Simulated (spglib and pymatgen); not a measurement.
Data:

```xyz
30
Lattice="2.9904 -5.1564 0.0000 2.9904 5.1564 0.0000 -0.5714 0.0000 14.8628" Properties=species:S:1:pos:R:3 pbc="T T T"
Na    -0.2857     0.0000     7.4314
Na     0.0000     0.0000     0.0000
Ba     2.9778    -1.7119     1.2604
Ba     2.4315     1.7119    13.6024
Ba     2.7172    -1.7119     6.1710
Ba     2.6921     1.7119     8.6917
Ba     2.8475     5.1419     3.7157
Ba     2.5618    -5.1419    11.1471
Ir     2.6995     1.7346     5.0920
Ir     2.7098    -1.7346     9.7708
Ir     2.9955     1.7346     2.3394
Ir     2.4138    -1.7346    12.5234
O      4.2151    -0.9477     8.8864
O      1.1942     0.9477     5.9763
O      0.9085    -0.9477    13.4077
O      4.5008     0.9477     1.4551
O      3.1269     3.3589     1.3481
O      2.2824    -3.3589    13.5147
O      2.5681     3.3589     6.0833
O      2.8412    -3.3589     8.7794
O      1.7353     0.9477     1.1429
O      3.6740    -0.9477    13.7198
O      3.9597     0.9477     6.2884
O      1.4496    -0.9477     8.5743
O      3.8866    -2.4926    11.3016
O      1.5227     2.4926     3.5611
O      1.2370    -2.4926    10.9925
O      4.1723     2.4926     3.8703
O      2.5618    -0.1928    11.1471
O      2.8475     0.1928     3.7157
```

Problem. What is the symmetry of this crystal? Give space group, standard cell and sites.

Solution. Monoclinic, point group 2/m, Pearson symbol mS60; the primitive cell holds 30 atoms. Sites, in one of the equivalent choices of origin:

Space group C2/c (No. 15); a = 5.981 Å, b = 10.313 Å, c = 14.874 Å, α = γ = 90.00°, β = 92.20°

```csv
atom,site,symmetry,x,y,z
Na,4a,-1,0.0000,0.0000,0.0000
Ba,8f,1,0.0060,0.3340,0.0848
Ba,4e,2,0.0000,0.0014,0.7500
Ir,8f,1,0.0159,0.6682,0.1574
O,8f,1,0.2381,0.0919,0.4021
O,8f,1,0.0315,0.1743,0.5907
O,8f,1,0.2975,0.0919,0.0769
O,8f,1,0.2775,0.2417,0.2396
O,4e,2,0.0000,0.5187,0.2500
```

Coordinates from mp-20529 of the Materials Project (computed, not measured). By spglib and pymatgen, symprec 0.01 Å.
